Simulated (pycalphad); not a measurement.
An equivalent pycalphad script:

```python
from pycalphad import Database, equilibrium, calculate, variables as v
import numpy as np
db = Database('COST507.tdb')
comps = ['CR', 'CU', 'VA']
phases = ['BCC_A2', 'FCC_A1', 'LIQUID']
eq = equilibrium(db, comps, phases, {v.X('CU'): 0.269, v.T: np.arange(2400, 499, -40), v.P: 101325, v.N: 1}, output=['HM', 'SM'])
```

Computed with pycalphad from the COST 507 light-alloy database (1999), at 1 atm. The database dates from 1999; later assessments differ in places, in temperatures and in the compounds included. Phase fractions are per mole of atoms. Diffusion is slow at the low end, where real alloys seldom reach equilibrium.

Results at three of the temperatures:

```
T = 1880.00 K, P = 101325 Pa, N = 1 mol of atoms
G = -103787 J/mol, H = 70070 J/mol, S = 92.48 J/(mol K)  (SER reference)
chemical potentials (J/mol): Cr -97218, Cu -121639
phase             fraction      x(Cr)      x(Cu)
LIQUID              0.6407     0.5801     0.4199
BCC_A2              0.3593     1.0000   1.41e-06
```

```
T = 1160.00 K, P = 101325 Pa, N = 1 mol of atoms
G = -49037 J/mol, H = 24387 J/mol, S = 63.30 J/(mol K)  (SER reference)
chemical potentials (J/mol): Cr -46063, Cu -57118
phase             fraction      x(Cr)      x(Cu)
BCC_A2              0.7305     1.0000   7.55e-10
FCC_A1              0.2695     0.0020     0.9980
```

```
T = 1040.00 K, P = 101325 Pa, N = 1 mol of atoms
G = -41652 J/mol, H = 20503 J/mol, S = 59.76 J/(mol K)  (SER reference)
chemical potentials (J/mol): Cr -38963, Cu -48957
phase             fraction      x(Cr)      x(Cu)
BCC_A2              0.7308     1.0000   6.59e-11
FCC_A1              0.2692   0.000618     0.9994
```

Changes of the phase set, refined by bisection:

| T (K) | phases above | phases below |
|---|---|---|
| 1942.7 | LIQUID | BCC_A2 + LIQUID |
| 1345 ± 5 | BCC_A2 + LIQUID | BCC_A2 + FCC_A1 |

FCC_A1 is fcc; BCC_A2 is bcc.
